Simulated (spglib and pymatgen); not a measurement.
## Tb$_{2}$O$_{3}$ structure problem

Space group Ia-3 (No. 206); a = b = c = 10.6646 Å, α = β = γ = 90.00°

```json
[
 {"atom": "Tb", "site": "24d", "symmetry": "2..", "x": "0.0000", "y": "0.2500", "z": "0.4682"},
 {"atom": "Tb", "site": "8b", "symmetry": ".-3.", "x": "0.2500", "y": "0.2500", "z": "0.2500"},
 {"atom": "O", "site": "48e", "symmetry": "1", "x": "0.1087", "y": "0.3490", "z": "0.1209"}
]
```

Primitive lattice vectors (Å):
```
-5.3323   5.3323   5.3323
 5.3323  -5.3323   5.3323
 5.3323   5.3323  -5.3323
```

Q: Give the reciprocal lattice vectors (with 2π) and the volume of the Brillouin zone.

A: rows in 1/Å:
```
0.0000  0.5892  0.5892
0.5892  0.0000  0.5892
0.5892  0.5892  0.0000
```

Zone volume 0.4090 Å⁻³.

Q: How many irreducible k-points remain of a Γ-centred 3×3×3 mesh, with time reversal?

A: 4 of 27.

Structure: Materials Project mp-1056, relaxed with DFT. Worked out with spglib and pymatgen to 0.01 Å.
